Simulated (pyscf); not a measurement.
PySCF, gas phase, ωB97X-D3(BJ)/def2-SVP geometries.

How much does it cost (ΔH, 298 K, ωB97M-D3(BJ)/def2-TZVP) to split H₂N–Zr(OH)(Cl)–Cl at its O–Zr bond into [H₂N–Zr(Cl)–Cl]• + OH•?

O–Zr to [H₂N–Zr(Cl)–Cl]• + OH•: 124.3 kcal/mol. The 7 functionals that were run give +121.5 (M06-2X) to +127.1 kcal/mol (ωB97X-D3(BJ)). The radicals are drawn with the spin at the cut bond; how far it spreads was not checked. Other isomers of [H₂N–Zr(Cl)–Cl]• were not searched in full and may lie lower. Left out: the spin-orbit lowering of OH. Open-shell species with a d-block atom are single-reference here; other states, and whether the spin sits on metal or ligand, were not checked. Elements past Kr carry the def2 core potentials, without spin-orbit coupling.
